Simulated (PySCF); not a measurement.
NiO₂, SMILES [Ni](=[O])=[O], multiplicity 1. Atoms are numbered in the order given.

```xyz
3

Ni     0.0000     0.0000     0.0000
O      0.0000     0.0000    -1.5862
O      0.0000     0.0000     1.5862
```
Charge 0, spin multiplicity 1.

Geometry: B3LYP-D3(BJ)/def2-TZVP. The geometry has at least one imaginary mode, so it is a saddle point at that level. The multiplicity is an assumed one; other spin states were not compared.

Two levels are set side by side: PBE/pcSseg-2 (PySCF) and B3LYP/pcSseg-2 (PySCF). GIAO shifts against H2O (¹⁷O) at the same level; non-relativistic, no solvent, atoms listed together averaged. Differences are taken from unrounded values.

```json
[
 {"quantity": "δ(¹⁷O) of O2, O3 (ppm)", "B3LYP": "281.8", "PBE": "835.9", "PBE minus B3LYP": "554.1"}
]
```

Rough cost on one machine, each run with all the roots and properties that it gave: B3LYP against PBE within a factor of 2.
